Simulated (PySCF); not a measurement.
Zn(Br)(GeH3) (BrGeH3Zn), SMILES [GeH3][Zn][Br].

The structure is a stationary point at PBE-D3(BJ)/def2-SVP.

These are IEF-PCM-ωB97X/def2-SVP (PySCF) values and carry that method's errors.

The values are the electrostatic part of the solvation free energy, E(continuum) − E(gas) at the gas-phase geometry, in a cavity of scaled van der Waals radii (PySCF's table); cavitation and dispersion terms are not included. A continuum can't describe solvent molecules that bind to the metal. In vacuum the orbital gap is 11.24 eV. The dipole moment in vacuum is 1.89 D.

Computed values in water (ε = 78.36), chloroform (ε = 4.71), n-hexane (ε = 1.88):
```json
[
 {"solvent": "water", "ε": "78.36", "ΔG(elec) (kcal/mol)": "-14.2", "dipole (D)": "2.11", "gap (eV)": "11.37"},
 {"solvent": "chloroform", "ε": "4.71", "ΔG(elec) (kcal/mol)": "-9.5", "dipole (D)": "2.12", "gap (eV)": "11.32"},
 {"solvent": "n-hexane", "ε": "1.88", "ΔG(elec) (kcal/mol)": "-4.5", "dipole (D)": "2.05", "gap (eV)": "11.28"}
]
```
